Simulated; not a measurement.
This singlet lies 1.65 eV below the relaxed triplet at the level frozen-core CCSD(T)/cc-pVTZ // B3LYP-D3(BJ)/def2-TZVP.

Computed with B3LYP-D3(BJ)/def2-TZVP run with an electronic-structure code. No frequencies were computed at this level.

Input for the program:
```yaml
crystal:
  periodic: [false, false, false]
  atoms:
    - { symbol: C, position_ang: [-0.900191, 0.153637, -0.315386] }
    - { symbol: Ge, position_ang: [0.166605, -1.587784, -0.280228] }
    - { symbol: S, position_ang: [2.208343, -0.649547, -0.142716] }
    - { symbol: H, position_ang: [-1.968598, -0.050725, -0.375689] }
    - { symbol: H, position_ang: [-0.724658, 0.745862, 0.58422] }
    - { symbol: H, position_ang: [-0.629307, 0.76399, -1.178185] }
    - { symbol: H, position_ang: [1.847798, 0.624564, -0.140036] }
basis:
  gaussian: { orbitals: def2-tzvp }
hamiltonian:
  xc: b3lyp
  dispersion: d3bj
relax:
  max_steps: 150
```

Output:

```
Functional definition: B3LYP
1016 factors; their error is unknown
mean field evaluation 1: about -68450.4082 eV, gradient 6.1e1 eV
mean field evaluation 2: about -68439.5964 eV, gradient 8.2e1 eV
mean field evaluation 4: about -68458.6424 eV, gradient 5.0e0 eV
mean field evaluation 8: about -68458.9291 eV, gradient 2.5e-1 eV
mean field evaluation 16: about -68458.9292 eV, gradient 4.7e-5 eV
mean field -68458.92922747 eV, -2515.8192459805 hartree, gradient 4.7e-5 eV, S^2 0.000000; 0 other end points of the search recorded, 0 dependent functions left out
reference -68458.92945915 eV, -2515.8192544947 hartree; 29, 29 occupied and 111, 111 virtual orbitals, 1016 factors
relax step   1: F+E_penalty+E_count = -68459.22522831 eV  Δ(F+E_penalty+E_count) = +0.000e0 eV  max|allowed force component| = 5.555e-1 eV/Å  Δτ_max = 0.0000 Å  (27 SCF iters, accepted)
these checks for a lower state are left out or cut short: starts, cluster_reference, orbital_swaps, neighbouring_geometries, increment
1016 factors; their error is unknown
mean field -68458.94248171 eV, -2515.8197330650 hartree, gradient 1.3e-5 eV, S^2 0.000000; 0 other end points of the search recorded, 0 dependent functions left out
reference -68458.94271323 eV, -2515.8197415732 hartree; 29, 29 occupied and 111, 111 virtual orbitals, 1016 factors
relax step   2: F+E_penalty+E_count = -68459.23817043 eV  Δ(F+E_penalty+E_count) = -1.294e-2 eV  max|allowed force component| = 2.295e-1 eV/Å  Δτ_max = 0.0559 Å  (31 SCF iters, accepted)
these checks for a lower state are left out or cut short: starts, cluster_reference, orbital_swaps, neighbouring_geometries, increment
1016 factors; their error is unknown
mean field -68458.94055906 eV, -2515.8196624089 hartree, gradient 1.3e-5 eV, S^2 0.000000; 0 other end points of the search recorded, 0 dependent functions left out
reference -68458.94079073 eV, -2515.8196709228 hartree; 29, 29 occupied and 111, 111 virtual orbitals, 1016 factors
relax step   3: F+E_penalty+E_count = -68459.23772543 eV  Δ(F+E_penalty+E_count) = +4.450e-4 eV  max|allowed force component| = 1.539e-1 eV/Å  Δτ_max = 0.0700 Å  (31 SCF iters, rejected (line search))
these checks for a lower state are left out or cut short: starts, cluster_reference, orbital_swaps, neighbouring_geometries, increment
1016 factors; their error is unknown
mean field evaluation 32: about -68458.7121 eV, gradient 3.1e-3 eV
mean field -68458.94335508 eV, -2515.8197651609 hartree, gradient 1.3e-5 eV, S^2 0.000000; 0 other end points of the search recorded, 0 dependent functions left out
reference -68458.94358666 eV, -2515.8197736713 hartree; 29, 29 occupied and 111, 111 virtual orbitals, 1016 factors
relax step   4: F+E_penalty+E_count = -68459.24012531 eV  Δ(F+E_penalty+E_count) = -1.955e-3 eV  max|allowed force component| = 1.469e-2 eV/Å  Δτ_max = 0.0341 Å  (31 SCF iters, accepted)
these checks for a lower state are left out or cut short: starts, cluster_reference, orbital_swaps, neighbouring_geometries, increment
1016 factors; their error is unknown
mean field -68458.94379464 eV, -2515.8197813145 hartree, gradient 1.3e-5 eV, S^2 0.000000; 0 other end points of the search recorded, 0 dependent functions left out
reference -68458.94402627 eV, -2515.8197898264 hartree; 29, 29 occupied and 111, 111 virtual orbitals, 1016 factors
relax step   5: F+E_penalty+E_count = -68459.24004263 eV  Δ(F+E_penalty+E_count) = +8.268e-5 eV  max|allowed force component| = 3.817e-2 eV/Å  Δτ_max = 0.0123 Å  (31 SCF iters, rejected (line search))
these checks for a lower state are left out or cut short: starts, cluster_reference, orbital_swaps, neighbouring_geometries, increment
1016 factors; their error is unknown
mean field -68458.94373741 eV, -2515.8197792112 hartree, gradient 1.3e-5 eV, S^2 0.000000; 0 other end points of the search recorded, 0 dependent functions left out
reference -68458.94396901 eV, -2515.8197877223 hartree; 29, 29 occupied and 111, 111 virtual orbitals, 1016 factors
relax step   6: F+E_penalty+E_count = -68459.24021407 eV  Δ(F+E_penalty+E_count) = -8.876e-5 eV  max|allowed force component| = 3.195e-3 eV/Å  Δτ_max = 0.0060 Å  (33 SCF iters, accepted)
1016 factors; their error is unknown
mean field evaluation 64: about -68458.9437 eV, gradient 2.1e-3 eV
mean field -68458.94373741 eV, -2515.8197792112 hartree, gradient 1.8e-5 eV, S^2 0.000000; 1 other end points of the search recorded, 0 dependent functions left out
reference -68458.94396901 eV, -2515.8197877223 hartree; 29, 29 occupied and 111, 111 virtual orbitals, 1016 factors
Total energy: -68459.24044567 eV, -2515.8306830385 hartree
Atom 0 at    -0.910060     0.148335    -0.316188 Å, force     0.001280    -0.001016     0.000436 eV/Å
Atom 1 at     0.142750    -1.569852    -0.281577 Å, force    -0.002622     0.000027     0.000292 eV/Å
Atom 2 at     2.200355    -0.653144    -0.141982 Å, force     0.001845     0.000633    -0.000250 eV/Å
Atom 3 at    -1.979818    -0.054611    -0.376241 Å, force     0.001782     0.000580    -0.000274 eV/Å
Atom 4 at    -0.708405     0.729020     0.587146 Å, force    -0.002057    -0.000289    -0.003195 eV/Å
Atom 5 at    -0.613587     0.748700    -1.179769 Å, force    -0.002045     0.000138     0.002875 eV/Å
Atom 6 at     1.868759     0.651549    -0.139408 Å, force     0.001816    -0.000073     0.000115 eV/Å
Dipole moment:    -0.306271     0.178003    -0.015497 e Å
```

Cost: roughly 27 core-seconds.
